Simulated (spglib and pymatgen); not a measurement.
## LaCe(SnRu)2 in Cm

Space group Cm (No. 8); a = 11.7688 Å, b = 4.8464 Å, c = 5.1047 Å, α = γ = 90.00°, β = 102.61°

```json
[
 {"atom": "La", "site": "2a", "symmetry": "m", "x": "0.3716", "y": "0.5000", "z": "0.6804"},
 {"atom": "Ce", "site": "2a", "symmetry": "m", "x": "0.1366", "y": "0.0000", "z": "0.3268"},
 {"atom": "Sn", "site": "2a", "symmetry": "m", "x": "0.4130", "y": "0.0000", "z": "0.1936"},
 {"atom": "Sn", "site": "2a", "symmetry": "m", "x": "0.0863", "y": "0.5000", "z": "0.8089"},
 {"atom": "Ru", "site": "2a", "symmetry": "m", "x": "0.1855", "y": "0.0000", "z": "0.8418"},
 {"atom": "Ru", "site": "2a", "symmetry": "m", "x": "0.3070", "y": "0.5000", "z": "0.1485"}
]
```

**Question.** Generate every atomic position in the conventional cell.

**Answer.** 12 atoms, in fractional coordinates:

| atom | x | y | z |
|---|---|---|---|
| La | 0.3716 | 0.5000 | 0.6804 |
| La | 0.8716 | 0.0000 | 0.6804 |
| Ce | 0.1366 | 0.0000 | 0.3268 |
| Ce | 0.6366 | 0.5000 | 0.3268 |
| Sn | 0.4130 | 0.0000 | 0.1936 |
| Sn | 0.9130 | 0.5000 | 0.1936 |
| Sn | 0.0863 | 0.5000 | 0.8089 |
| Sn | 0.5863 | 0.0000 | 0.8089 |
| Ru | 0.1855 | 0.0000 | 0.8418 |
| Ru | 0.6855 | 0.5000 | 0.8418 |
| Ru | 0.3070 | 0.5000 | 0.1485 |
| Ru | 0.8070 | 0.0000 | 0.1485 |

Coordinates from mp-1223031 of the Materials Project (computed, not measured). Worked out with spglib and pymatgen to 0.01 Å.
